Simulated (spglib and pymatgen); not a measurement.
**Ho3(AgSn)4 in Immm**

Space group Immm (No. 71); a = 4.572 Å, b = 7.400 Å, c = 15.288 Å, α = β = γ = 90.00°

```
atom  site  symmetry       x       y       z
----  ----  --------  ------  ------  ------
Ho      4j       mm2  0.0000  0.5000  0.1266
Ho      2a       mmm  0.0000  0.0000  0.0000
Ag      8l       m..  0.0000  0.3018  0.3281
Sn      4h       m2m  0.0000  0.1972  0.5000
Sn      4i       mm2  0.0000  0.0000  0.2151
```

### Question
Expand the sites to the full conventional cell.

### Answer
22 atoms, in fractional coordinates:

```tsv
atom	x	y	z
Ho	0.0000	0.5000	0.1266
Ho	0.0000	0.5000	0.8734
Ho	0.5000	0.0000	0.3734
Ho	0.5000	0.0000	0.6266
Ho	0.0000	0.0000	0.0000
Ho	0.5000	0.5000	0.5000
Ag	0.0000	0.3018	0.3281
Ag	0.0000	0.3018	0.6719
Ag	0.0000	0.6982	0.3281
Ag	0.0000	0.6982	0.6719
Ag	0.5000	0.1982	0.1719
Ag	0.5000	0.1982	0.8281
Ag	0.5000	0.8018	0.1719
Ag	0.5000	0.8018	0.8281
Sn	0.0000	0.1972	0.5000
Sn	0.0000	0.8028	0.5000
Sn	0.5000	0.3028	0.0000
Sn	0.5000	0.6972	0.0000
Sn	0.0000	0.0000	0.2151
Sn	0.0000	0.0000	0.7849
Sn	0.5000	0.5000	0.2849
Sn	0.5000	0.5000	0.7151
```

The structure is the DFT-relaxed one (GGA, GGA+U or r2SCAN) of Materials Project entry mp-567670. Worked out with spglib and pymatgen to 0.01 Å.
